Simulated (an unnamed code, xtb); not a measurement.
One start relaxed at several levels (xtb for GFN2-xTB, else the unnamed code in def2-TZVP; the unnamed code runs unrestricted): [SiH(Me)3]+ (intended: bonds 9 C–H, 3 C–Si, 1 H–Si), positions of Si1 and C4 exchanged.

```xyz
14

Si     1.6015    -0.4474     0.6860
C     -1.4728    -0.8871     0.5288
C     -0.0818     1.0843    -1.4329
C     -0.0729     0.3885     0.3388
H     -0.2795     1.4896     1.2988
H     -1.3550    -1.7160    -0.1639
H     -1.4954    -1.3014     1.5323
H     -2.4434    -0.4388     0.3389
H      0.7060     1.8185    -1.5723
H      0.0680     0.3008    -2.1708
H     -1.0255     1.5708    -1.6609
H      1.7901    -1.2661    -0.0031
H      1.6386    -0.8531     1.6926
H      2.4220     0.2572     0.5877
```
Charge +1, spin multiplicity 2.

Bonds are judged by distance (1.2 times the sum of covalent radii, 1.32 for bridging hydrogen, 1.5 where pieces are held stiffly; atoms across a flat four-ring of two O, N, S or halogen bridges, and doubly bridged s-block atoms, are not joined).

The multiplicity alone is fixed; the levels may sit in different spatial states.

| level | first stationary point | lowering from it (kcal/mol) | final structure | point group | C–C bonds (Å) | C–Si bonds (Å) | C–H bonds (Å) | lowest mode (cm⁻¹) | rough cost (core-s, shared machine) |
|---|---|---|---|---|---|---|---|---|---|
| GFN2-xTB | minimum | 0.0 | lost Si–C, Si–C, Si–H, C–H …; formed Si–H, Si–H, Si–H, C–C … (bonds: 2 C–C, 7 C–H, 1 C–Si, 3 H–Si) | Cs | 1.485 | 2.134 | 1.088 to 1.098 | 106 | - |
| PBE | minimum | 0.0 | lost Si–C, Si–C, Si–H, C–H …; formed Si–H, Si–H, Si–H, C–C … (bonds: 2 C–C, 7 C–H, 1 C–Si, 3 H–Si) | Cs | 1.487 | 2.170 | 1.099 to 1.116 | 111 | 600 |
| PBE0 | minimum | 0.0 | lost Si–C, Si–C, Si–H, C–H …; formed Si–H, Si–H, Si–H, C–C … (bonds: 2 C–C, 7 C–H, 1 C–Si, 3 H–Si) | Cs | 1.481 | 2.164 | 1.091 to 1.107 | 113 | 1000 |

GFN2-xTB: The intended structure (bonds 9 C–H, 3 C–Si, 1 H–Si) lies 18.3 kcal/mol higher at this level.
GFN2-xTB: This xTB method has no spin polarisation; the multiplicity only sets the occupations.
PBE: Another start of this set ends 13.7 kcal/mol lower at this level (the intended structure, bonds 9 C–H, 3 C–Si, 1 H–Si; Cs).
PBE, PBE0: At the end point <S²> = 0.75.
PBE0: Another start of this set ends 14.7 kcal/mol lower at this level (the intended structure, bonds 9 C–H, 3 C–Si, 1 H–Si; Cs).
